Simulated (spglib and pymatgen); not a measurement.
# VBr2 in P-3m1

```cif
data_Br2V
_chemical_formula_sum 'V1 Br2'
_space_group_name_H-M_alt 'P-3m1'
_space_group_IT_number 164
_space_group_name_Hall '-P 3 2"'
_cell_length_a 3.82356
_cell_length_b 3.82356
_cell_length_c 6.41285
_cell_angle_alpha 90.000
_cell_angle_beta 90.000
_cell_angle_gamma 120.000
loop_
_atom_site_label
_atom_site_type_symbol
_atom_site_symmetry_multiplicity
_atom_site_Wyckoff_symbol
_atom_site_fract_x
_atom_site_fract_y
_atom_site_fract_z
_atom_site_occupancy
V1 V 1 a 0.00000 0.00000 0.00000 1
Br1 Br 2 d 0.33333 0.66667 0.22860 1
```

Question: Decompose the zone-centre vibrations into irreducible representations and say which are IR or Raman active.

Answer: Point group -3m, 3 atoms in the primitive cell, 9 modes. Γ = A1g + Eg + 2A2u + 2Eu. Acoustic: A2u + Eu. IR active: A2u + Eu. Raman active: A1g + Eg. Silent: none. (Labels as in phonopy's character tables, standard setting.)

The structure is the DFT-relaxed one (GGA, GGA+U or r2SCAN) of Materials Project entry mp-971787. By spglib and pymatgen, symprec 0.01 Å.
